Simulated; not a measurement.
# How many bands does the GW gap of MgI2 (1T monolayer) need?

How do accuracy and time trade against each other in G0W0 on MgI2 (1T monolayer)?

Method: G0W0 on PBEsol, plane waves, PAW.

### 1. Starting point

The cell holds 3 atoms: 1 Mg and 2 I. Its edges and angles: a = 4.072 Å, b = 4.072 Å, c = 29.900 Å, α = 90.0°, β = 90.0°, γ = 120.0°. It derives from I2Mg1. Vacuum lies along c.

The structure was relaxed with PBEsol-D3(BJ). The runs that relaxed it are not among those shown. Spin-orbit coupling is left out unless a step names it. The default PAW set here is soft_2. Its files were made with PBE. The Coulomb interaction is cut off across the vacuum.

### 2. 210 empty bands, screening to 36 eV

Now the one-shot GW correction: screening in the RPA, then the self-energy of the levels asked for.

The input, input.yaml:

```yaml
crystal:
  lattice:
    - [4.0722385127, 0.0, 0.0]
    - [-2.0361192563, 3.5266620022, 0.0]
    - [0.0, 0.0, 29.9]
  atoms:
    - { symbol: Mg, position: [0.0, 0.0, 0.5] }
    - { symbol: I, position: [0.3333333333, 0.6666666667, 0.5561655048] }
    - { symbol: I, position: [0.6666666667, 0.3333333333, 0.4438344952] }
  periodic: [true, true, false]
kpoints:
  mp_grid: { grid: [3, 3, 1] }
hamiltonian:
  xc: pbesol
scf:
  occupations: { method: fixed }
gw:
  n_empty_bands: 210
  ecut_chi: 36
  qp_bands: [v2, c2]
  qp_kpoints: band_edges
  screening: { model: contour_deformation }
```

Launch:

```bash
$ dft run input.yaml --threads 8 --pin off --max-ram 17510MiB --backend cpu --events-out ev --progress --plain --runs-dir out
```

Numbers of over 12 decimals in the logs are rounded to 6 here.

Output:

```text
Engine: dft, aarch64-unknown-linux-gnu
Pseudopotentials: kind: paw
Pseudopotential: Mg, paw, valence charge 10, recommended cutoff 420 eV (normal), Mg.paw
Pseudopotential: I, paw, valence charge 17, recommended cutoff 420 eV (normal), I.paw
Functional definition: PBEsol
  exchange = pbesol_x
  correlation = pbesol_c
Crystal: 3 atoms, lattice volume = 429.406 Å³
Basis set: ecut = 420 eV, 8355 PW (Γ)
Bands: 27, of which v1, the nominal top of the filled ones, is band 22 counted from 1 (21 counted from 0)
Symmetry: 12 space group operations
Space group: P-3m1 (ITA 164), of the structure as read, at distance tolerance 7.5e-5 Å
k-points: 3 of 9
Non-local potential: Mg, projectors of the file, l = 0: 3, l = 1: 2, l = 2: 1
Non-local potential: I, projectors of the file, l = 0: 2, l = 1: 2, l = 2: 2, l = 3: 2
PAW form: soft (Blöchl's): semilocal exchange-correlation on the pseudo side does not see the compensation charge
PAW frozen core: Mg, regenerated for the run's functional, and the local potential with it (the file was generated under x = pbe(κ = 0.804, μ = 0.219515), c = pbe(β = 0.066725))
PAW frozen core: I, regenerated for the run's functional, and the local potential with it (the file was generated under x = pbe(κ = 0.804, μ = 0.219515), c = pbe(β = 0.066725))
PAW one-centre angular grid: Mg, 110 points (default); XC on 64 Gauss nodes
PAW one-centre angular grid: I, 590 points (default); XC on 64 Gauss nodes
Initial density: superposition of atomic densities (neutral atoms: chi_scale 0, normalization atom), corrected by the library's trained network
Initial wavefunctions: pseudopotential atomic-orbital guess
Functional: x = pbesol(κ = 0.804, μ = 0.123457), c = pbesol(β = 0.046)
SCF iter   1: F=—  HF=-16779.628336 eV  |F-HF|=—  |Δ(HF+E_count)|=         —  Δρ=9.72e-4  dr2=3.99e-3  ethr=1.77e-3  ⟨swp⟩=9.0  Hψ=407  notcnv=0  defer=8
preconditioner: auto → Resta (q_TF=auto, 1.866 Å⁻¹)  ε∞=1.5  [insulator: Δε(μ)=4.038 eV  Ē_g=10.255 eV  n_scr=46 (ndim 8)  ℏωp=7.2 eV  f_vac=0.755  ε∞_Penn≈1.5  vacuum switching on, ρ_ref=7.6e-3 e/Å³]
SCF iter   2: F=—  HF=-16779.624608 eV  |F-HF|=—  |Δ(HF+E_count)|=   3.73e-3  Δρ=3.90e-4  dr2=3.74e-4  ethr=9.06e-6  ⟨swp⟩=5.7  Hψ=229  notcnv=0  defer=9
SCF iter   3: F=—  HF=-16779.624840 eV  |F-HF|=—  |Δ(HF+E_count)|=   2.32e-4  Δρ=1.28e-4  dr2=6.71e-5  ethr=8.51e-7  ⟨swp⟩=2.3  Hψ=151  notcnv=0  defer=8
SCF iter   4: F=—  HF=-16779.624913 eV  |F-HF|=—  |Δ(HF+E_count)|=   7.25e-5  Δρ=3.89e-5  dr2=8.94e-6  ethr=1.53e-7  ⟨swp⟩=4.0  Hψ=165  notcnv=0  defer=8
SCF iter   5: F=—  HF=-16779.624925 eV  |F-HF|=—  |Δ(HF+E_count)|=   1.21e-5  Δρ=1.03e-5  dr2=1.16e-6  ethr=2.03e-8  ⟨swp⟩=3.7  Hψ=141  notcnv=0  defer=9
SCF iter   6: F=-16779.624926 eV  HF=-16779.624926 eV  |F-HF|=1.74e-7  |Δ(HF+E_count)|=   7.36e-7  Δρ=3.08e-6  dr2=8.38e-8  ethr=2.27e-10  ⟨swp⟩=25.3  Hψ=693  notcnv=0
SCF 1 converged in 6 iterations: F = -16779.624926 eV  dr2 = 8.38e-8
  greatest PAW one-centre occupation: 1.000 electrons in one spin orbital (limit 2), on the Mg atom at site 0 (counted from 0), in its partial waves of l = 0
NSCF: frozen V_eff on 3 k-points
G₀W₀ screening: q 1/3
[... further progress lines ...]
NSCF: frozen V_eff on 1 k-points
SCF converged after 6 iterations
Free energy (F): -16779.624926 eV
Harris-Foulkes:  -16779.624926 eV  (|F-HF|=1.74e-7)
Internal energy: -16779.624926 eV  (E = F + TS)
E sigma→0 (E₀):  -16779.624926 eV
Fermi energy:    -6.235426 eV
--- Per-component energies (eV) ---
  E_band       = -1611.753177
  E_kinetic    = 455.979817
  E_local      = -74707.282980  (includes V_loc(G=0)·N_el)
  E_nonlocal   = -80.622875
  E_hartree    = 36939.289219
  E_xc         = -283.304011
  E_vxc        = -294.441652  (∫ρ·V_xc dr)
  E_paw        = -9756.085002  (= ΣΔE_a)
  E_vpaw       = -863.940276  (= ΣTr[D̂ρ^β])
  E_aug_tail   = 0.000016  (compensation charges beyond the density's cutoff)
  E_ewald      = 30651.517744
  E_core_change = 0.883146  (= ΣΔE_core)
  E_smearing   = -0.000000  (= −TS)
  E_closure    = -0.000000  (closes the sum)
  Σ components = -16779.624926   (vs F -16779.624926, Δ=0.00e0)
--- Band table (eV) ---
  k-point 0: bands = [... 18 lower, -6.5208, -6.5208, -6.2354, -6.2354, -2.1274, -1.3894 (-1.3894°), -0.3176 (-0.3276°), -0.2584, ... 1 higher]
  k-point 1: bands = [... 18 lower, -7.9764, -7.2982, -6.9815, -6.6319, -2.1972, -0.9063, -0.4176 (-0.4176°), 0.5297, ... 1 higher]
  k-point 2: bands = [... 18 lower, -8.9181, -8.4208, -7.1798, -7.1798, -1.8679, 0.0203, 0.0203, 1.7432, ... 1 higher]
  ° read free of the cell's end (the report's vacuum.weakly_bound_levels)
--- G₀W₀: contour deformation, 6 samples at zero and on the imaginary axis and 1 off it, 9 q-points, 210 empty bands' worth ---
  eigenvalues of the whole cell's RPA ε∞ on this k-mesh (on a slab, of 1 + 4πα/V) = 1.1668, 2.0612, 2.0612; static W/v taken at q = 0 is 0.618764
  bands read: the sum over 232 bands ends inside a degenerate multiplet in 1 slot, whose members it reads at an even weight; the widest, k=0: bands 232 to 233 (counted from 1) at 1/2 each
  gw.qp_kpoints: band_edges: 3 of 3 stored k-points solved, in 1 pass; an edge of the gap read off the rows below is read off those points alone
    ik  band        ε_KS         Σx   Σc(E_QP)       V_xc       Z   E_QP_lin       E_QP  E_QP is
     0    21     -6.2354   -18.0252     2.0617   -15.2353  0.7941    -6.9722    -6.9636  root
     0    22     -6.2354   -18.0252     2.0617   -15.2353  0.7941    -6.9722    -6.9636  root
     0    23     -2.1274    -6.3051    -3.0823   -10.4377  0.8226    -1.0604    -1.0771  root
     0    24     -1.3894    -5.5694    -3.4418   -10.1039  0.8095    -0.2773    -0.2968  root
     1    21     -6.9815   -17.0418     2.0528   -14.1633  0.7918    -7.8189    -7.8072  root
     1    22     -6.6319   -17.6427     2.0976   -14.7689  0.7911    -7.4182    -7.4081  root
     1    23     -2.1972    -6.3034    -3.2126   -10.6495  0.8079    -1.0435    -1.0637  root
     1    24     -0.9063    -4.5335    -3.0904    -8.5401  0.8203     0.0229     0.0099  root
     2    21     -7.1798   -16.9919     2.1018   -14.0392  0.7886    -8.0436    -8.0307  root
     2    22     -7.1798   -16.9919     2.1018   -14.0392  0.7886    -8.0436    -8.0307  root
     2    23     -1.8679    -6.8115    -3.0943   -11.0666  0.8081    -0.6858    -0.7072  root
     2    24      0.0203    -5.3658    -3.1468    -9.5617  0.8128     1.0883     1.0693  root
```

Wall time 7.6 s (8 threads of Arm Neoverse V1, shared host); peak memory 1.2 GiB.

Reading the cycles: dr2 is the Hartree energy of the density residual (eV), the measure of convergence; HF is the Harris–Foulkes estimate of the energy, which meets the free energy F at convergence.

Numbers from this step:

```yaml
bands_summed: 232
plane_waves_in_the_screening_matrix: 167
q_points_in_the_mesh: 9
g0w0_gap_on_the_mesh: 5.887 eV
k_of_the_valence_top: 0, 0, 0
k_of_the_conduction_bottom: 0, 0, 0
starting_gap_on_the_mesh: 4.038 eV
z_at_the_valence_top: 0.7941
z_at_the_conduction_bottom: 0.8226
least_direct_g0w0_gap_on_the_computed_points: 5.887 eV
```

The gap on the mesh goes from 4.04 eV to 5.89 eV, a correction of +1.85 eV, though a band edge has moved to another state.

### 3. 510 empty bands, screening to 65 eV

Bands and screening cutoff are moved together, since each hides the error of the other.

Changes to input.yaml since step 2:

```diff
@@ -16,5 +16,6 @@
   occupations: { method: fixed }
+  convergence: { dr2_threshold: 1.0e-10 }
 gw:
-  n_empty_bands: 210
-  ecut_chi: 36
+  n_empty_bands: 510
+  ecut_chi: 65.0
   qp_bands: [v2, c2]
```

Output:

```text
[...]
Crystal: 3 atoms, lattice volume = 429.406 Å³
Basis set: ecut = 420 eV, 8355 PW (Γ)
Bands: 27, of which v1, the nominal top of the filled ones, is band 22 counted from 1 (21 counted from 0)
[... 1 set-up line left out ...]
[...]
k-points: 3 of 9
[...]
SCF iter   1: F=—  HF=-16779.628336 eV  |F-HF|=—  |Δ(HF+E_count)|=         —  Δρ=9.72e-4  dr2=3.99e-3  ethr=1.77e-3  ⟨swp⟩=9.0  Hψ=407  notcnv=0  defer=8
[...]
SCF iter   8: F=-16779.624926 eV  HF=-16779.624926 eV  |F-HF|=3.64e-11  |Δ(HF+E_count)|=   5.49e-9  Δρ=7.32e-8  dr2=2.75e-11  ethr=1.00e-12  ⟨swp⟩=27.7  Hψ=662  notcnv=0
SCF 1 converged in 8 iterations: F = -16779.624926 eV  dr2 = 2.75e-11
[...]
NSCF: frozen V_eff on 3 k-points
G₀W₀ screening: q 1/3
[... further progress lines ...]
[...]
SCF converged after 8 iterations
Free energy (F): -16779.624926 eV
[...]
Internal energy: -16779.624926 eV  (E = F + TS)
E sigma→0 (E₀):  -16779.624926 eV
Fermi energy:    -6.235290 eV
[...]
--- Band table (eV) ---
  k-point 0: bands = [... 18 lower, -6.5207, -6.5207, -6.2353, -6.2353, -2.1272, -1.3892 (-1.3892°), -0.3195 (-0.3295°), -0.2601, ... 1 higher]
  k-point 1: bands = [... 18 lower, -7.9763, -7.2980, -6.9814, -6.6318, -2.1970, -0.9062, -0.4174 (-0.4174°), 0.5296, ... 1 higher]
  k-point 2: bands = [... 18 lower, -8.9179, -8.4206, -7.1797, -7.1797, -1.8677, 0.0205, 0.0205, 1.7434, ... 1 higher]
  ° read free of the cell's end (the report's vacuum.weakly_bound_levels)
[...]
0    21     -6.2353   -18.0252     1.7359   -15.2353  0.7883    -7.3075    -7.2893  root
     0    22     -6.2353   -18.0252     1.7359   -15.2353  0.7883    -7.3075    -7.2893  root
     0    23     -2.1272    -6.3047    -3.2064   -10.4371  0.8225    -1.1889    -1.2012  root
     0    24     -1.3892    -5.5693    -3.5755   -10.1038  0.8097    -0.4160    -0.4303  root
     1    21     -6.9814   -17.0418     1.7692   -14.1633  0.7865    -8.1122    -8.0907  root
     1    22     -6.6318   -17.6428     1.7906   -14.7689  0.7856    -7.7352    -7.7150  root
     1    23     -2.1970    -6.3033    -3.4060   -10.6495  0.8068    -1.2437    -1.2568  root
     1    24     -0.9062    -4.5333    -3.2148    -8.5398  0.8204    -0.1052    -0.1144  root
     2    21     -7.1797   -16.9920     1.8246   -14.0392  0.7836    -8.3307    -8.3078  root
     2    22     -7.1797   -16.9920     1.8246   -14.0392  0.7836    -8.3307    -8.3078  root
     2    23     -1.8677    -6.8115    -3.3093   -11.0666  0.8064    -0.9085    -0.9218  root
     2    24      0.0205    -5.3658    -3.3166    -9.5617  0.8118     0.9124     0.8998  root
```

Run time: 31 s. Hardware: 8 threads; peak memory 2.7 GiB; 3.6 min of CPU time.

This step gave:

* bands summed: 532
* plane waves in the screening matrix: 525
* q-points in the mesh: 9
* G0W0 gap on the mesh: 6.033 eV
* k of the valence top: 0, 0, 0
* k of the conduction bottom: 0, 0.3333, 0
* starting gap on the mesh: 4.038 eV
* Z at the valence top: 0.7883
* Z at the conduction bottom: 0.8068
* least direct G0W0 gap on the computed points: 6.088 eV

Against the run with 3×3×1 mesh, 210 empty bands, screening to 36 eV, the gap moves by +0.15 eV.

### 4. The runs together

Times are wall times on 8 threads of Arm Neoverse V1, shared host, good to a factor of about two.

| mesh | files | frequency | bands summed | cutoff (eV) | start (eV) | G0W0 (eV) | time | host memory (GiB) |
| --- | --- | --- | --- | --- | --- | --- | --- | --- |
| 3×3×1 | default PAW | contour deformation | 232 | 36 | 4.038 | 5.887 | 7.6 s | 1.2 |
| 3×3×1 | default PAW | contour deformation | 532 | 65 | 4.038 | 6.033 | 31 s | 2.7 |

The parts of the quasiparticle energy at the two band edges (eV; QP = start + Σx + Σc − Vxc):

| run | edge | start | Σx | Σc | Vxc | Z | QP |
| --- | --- | --- | --- | --- | --- | --- | --- |
| 232 bands | valence top | -6.24 | -18.03 | 2.06 | -15.24 | 0.79 | -6.96 |
| 232 bands | conduction bottom | -2.13 | -6.31 | -3.08 | -10.44 | 0.82 | -1.08 |
| 532 bands | valence top | -6.24 | -18.03 | 1.74 | -15.24 | 0.79 | -7.29 |
| 532 bands | conduction bottom | -2.20 | -6.30 | -3.41 | -10.65 | 0.81 | -1.26 |

 Where G0W0 reorders the edges (232 bands), the two states listed lie further apart at the start than the starting gap.

### 5. Results

- 232 bands, 36 eV: 5.887 eV
- 532 bands, 65 eV: 6.033 eV
- mesh and start: 3×3×1, PBEsol

**Reading.** From 232 to 532 bands the gap moves by +0.15 eV while the time grows 4.1-fold. The states at the edges change along the series or lie close to crossing, so no limit is drawn from it. The 3×3×1 mesh misses a band edge: over a band path and the mesh of a run apart the PBEsol gap is 3.59 eV, so the G0W0 gap over the zone may lie about 0.45 eV below its value on the mesh. The mesh in the plane is coarse for a sheet; gap and any exciton binding can still move on denser ones. The many-body steps are scalar-relativistic: spin-orbit coupling is not in them.

[Paths, hosts, dates, memory and timing lines, banners, echoed tables and standing remarks are left out of the program output.]

[Logs are printed without paths, hosts, clocks, repeated set-up lines and the standing remarks that a program may print on its own settings, such as how far it seeks lower states.]

[Runs of the session that timed out or met a known fault of the program may be left out.]

[Cells called generated may have been cut or substituted from an entry of the Crystallography Open Database or the Materials Project.]

[Hosts, paths, dates, database ids (printed as entryN), source tags and the programs' standing remarks are cut or masked in the printed files.]
